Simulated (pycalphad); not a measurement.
An equivalent pycalphad script:

```python
from pycalphad import Database, equilibrium, calculate, variables as v
import numpy as np
db = Database('COST507.tdb')
comps = ['NB', 'TI', 'VA']
phases = ['BCC_A2', 'HCP_A3', 'LIQUID']
eq = equilibrium(db, comps, phases, {v.X('TI'): 0.45, v.T: np.arange(3000, 499, -100), v.P: 101325, v.N: 1}, output=['HM', 'SM'])
```

Computed with pycalphad from the COST 507 light-alloy database (1999), at 1 atm. These are 1990s assessments: newer ones move some temperatures and phases. Amounts are mole fractions of atoms. Diffusion is slow at the low end, where real alloys seldom reach equilibrium.

Results at three of the temperatures:

```
T = 2700.00 K, P = 101325 Pa, N = 1 mol of atoms
G = -210689 J/mol, H = 107309 J/mol, S = 117.78 J/(mol K)  (SER reference)
chemical potentials (J/mol): Nb -206225, Ti -216144
phase             fraction      x(Nb)      x(Ti)
LIQUID              1.0000     0.5500     0.4500
```

```
T = 1800.00 K, P = 101325 Pa, N = 1 mol of atoms
G = -116509 J/mol, H = 49719 J/mol, S = 92.35 J/(mol K)  (SER reference)
chemical potentials (J/mol): Nb -117312, Ti -115528
phase             fraction      x(Nb)      x(Ti)
BCC_A2              1.0000     0.5500     0.4500
```

```
T = 500.00 K, P = 101325 Pa, N = 1 mol of atoms
G = -18359 J/mol, H = 5386 J/mol, S = 47.49 J/(mol K)  (SER reference)
chemical potentials (J/mol): Nb -19595, Ti -16849
phase             fraction      x(Nb)      x(Ti)
BCC_A2              0.5548     0.9903     0.0097
HCP_A3              0.4452     0.0014     0.9986
```

Changes of the phase set, refined by bisection:

| T (K) | phases above | phases below |
|---|---|---|
| 2360.6 | liquid | bcc + liquid |
| 2245.9 | bcc + liquid | bcc |
| 839.3 | bcc | bcc + hcp |

BCC_A2 is bcc; HCP_A3 is hcp.
